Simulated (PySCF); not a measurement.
Al(H)2(iPr) (C₃H₉Al), SMILES [CH](C)([AlH2])C. Heavy atoms are numbered as in [AlH2:1][CH:4]([CH3:5])[CH3:6]. Hydrogens are named by the atom that carries them.

Geometry optimised at ωB97X-D3(BJ)/def2-SVP. The structure was generated by enumeration; whether it is a known compound was not checked.

Method: PBE/pcSseg-1 run with PySCF.

GIAO shieldings, no solvent; atoms alike by connectivity are averaged. δ = σ(ref) − σ: ¹H against TMS (σ = 31.49 ppm); ¹³C against TMS (σ = 182.0 ppm), references at their B3LYP-D3(BJ)/def2-TZVP geometries, non-relativistic.

Computed chemical shifts:
```json
[
 {"nucleus": "¹H", "atoms": "H on Al1", "count": "2", "δ (ppm)": "5.96"},
 {"nucleus": "¹H", "atoms": "H on C5", "count": "6", "δ (ppm)": "1.65"},
 {"nucleus": "¹H", "atoms": "H on C4", "count": "1", "δ (ppm)": "0.58"},
 {"nucleus": "¹³C", "atoms": "C4 (CH)", "count": "1", "δ (ppm)": "25.7"},
 {"nucleus": "¹³C", "atoms": "C5 (CH3)", "count": "2", "δ (ppm)": "23.6"}
]
```
